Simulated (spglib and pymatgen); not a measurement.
Eu₅Si(Cl₃O₂)₂ in C2/c

Space group C2/c (No. 15); a = 8.9194 Å, b = 13.9350 Å, c = 11.1009 Å, α = γ = 90.00°, β = 103.40°

```json
[
 {"atom": "Eu", "site": "8f", "symmetry": "1", "x": "0.1516", "y": "0.4211", "z": "0.1316"},
 {"atom": "Eu", "site": "4e", "symmetry": "2", "x": "0.0000", "y": "0.7002", "z": "0.2500"},
 {"atom": "Eu", "site": "8f", "symmetry": "1", "x": "0.0539", "y": "0.1293", "z": "0.4811"},
 {"atom": "Si", "site": "4e", "symmetry": "2", "x": "0.0000", "y": "0.0778", "z": "0.7500"},
 {"atom": "Cl", "site": "8f", "symmetry": "1", "x": "0.1310", "y": "0.6495", "z": "0.0477"},
 {"atom": "Cl", "site": "4e", "symmetry": "2", "x": "0.0000", "y": "0.2543", "z": "0.2500"},
 {"atom": "Cl", "site": "8f", "symmetry": "1", "x": "0.3245", "y": "0.0304", "z": "0.1396"},
 {"atom": "Cl", "site": "4c", "symmetry": "-1", "x": "0.2500", "y": "0.2500", "z": "0.0000"},
 {"atom": "O", "site": "8f", "symmetry": "1", "x": "0.0818", "y": "0.0188", "z": "0.8746"},
 {"atom": "O", "site": "8f", "symmetry": "1", "x": "0.1293", "y": "0.1485", "z": "0.7125"}
]
```

Task: How many optical modes are there at Γ, of which symmetry, and which show in IR and Raman spectra?

Result: Point group 2/m, 32 atoms in the primitive cell, 96 modes. Γ = 21Ag + 24Bg + 24Au + 27Bu. Acoustic: Au + 2Bu. IR active: 23Au + 25Bu. Raman active: 21Ag + 24Bg. Silent: none. (Labels as in phonopy's character tables, standard setting.)

Coordinates from mp-669318 of the Materials Project (computed, not measured). Worked out with spglib and pymatgen to 0.01 Å.
